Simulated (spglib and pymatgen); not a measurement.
Rb2NaFeF6: a form to analyse

Space group Fm-3m (No. 225); a = b = c = 8.6153 Å, α = β = γ = 90.00°

| atom | site | symmetry | x | y | z |
|---|---|---|---|---|---|
| Rb | 8c | -43m | 0.2500 | 0.2500 | 0.2500 |
| Na | 4b | m-3m | 0.5000 | 0.5000 | 0.5000 |
| Fe | 4a | m-3m | 0.0000 | 0.0000 | 0.0000 |
| F | 24e | 4m.m | 0.0000 | 0.0000 | 0.2287 |

Q: Treat the ions as point charges Rb +1, Na +1, Fe +3, F -1: what are the Madelung potentials and the lattice sum per formula unit?

A: Ewald energy -94.19 eV per Rb2NaFeF6 (-9088 kJ/mol). Potentials: Rb (8c) -8.96 V, Na (4b) -12.49 V, Fe (4a) -29.52 V, F (24e) 11.57 V (zero of potential: the cell average). This is the point-charge term alone, without repulsion, polarisation or covalency.

Coordinates from mp-558078 of the Materials Project (computed, not measured). (spglib and pymatgen; tolerance 0.01 Å.)
